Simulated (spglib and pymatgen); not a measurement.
# Cs$_{2}$KCrCl$_{6}$: one structure

The cell below is in an arbitrary setting: basis, origin, orientation and order of atoms are not standard.

```xyz
10
Lattice="-10.6699 -5.3350 -5.3350 5.3350 5.3350 0.0000 5.3350 0.0000 -5.3350" Properties=species:S:1:pos:R:3 pbc="T T T"
Cl     0.2138     0.3231    -3.3238
Cl     0.2138     0.3231    -8.0421
Cl     5.5487     3.2989    -5.6830
Cl     2.5729     0.3231    -5.6830
Cl    -2.1454     0.3231    -5.6830
Cl    -5.1212    -2.6528    -5.6830
Cr     0.2138     0.3231    -5.6830
Cs    -2.4537    -2.3444    -8.3504
Cs     2.8812     2.9906    -3.0155
K      0.2138     0.3231    -0.3480
```

Task: Determine the space group and list the independent atoms.

Result: Cubic, point group m-3m, Pearson symbol cF40; the primitive cell holds 10 atoms. Sites, in one of the equivalent choices of origin:

Space group Fm-3m (No. 225); a = 10.6699 Å, b = 10.6699 Å, c = 10.6699 Å, α = 90.00°, β = 90.00°, γ = 90.00°

| atom | site | symmetry | x | y | z |
|---|---|---|---|---|---|
| K | 4b | m-3m | 0.5000 | 0.5000 | 0.5000 |
| Cs | 8c | -43m | 0.2500 | 0.2500 | 0.2500 |
| Cr | 4a | m-3m | 0.0000 | 0.0000 | 0.0000 |
| Cl | 24e | 4m.m | 0.0000 | 0.0000 | 0.2211 |

Structure: Materials Project mp-1205683, relaxed with DFT. By spglib and pymatgen, symprec 0.01 Å.
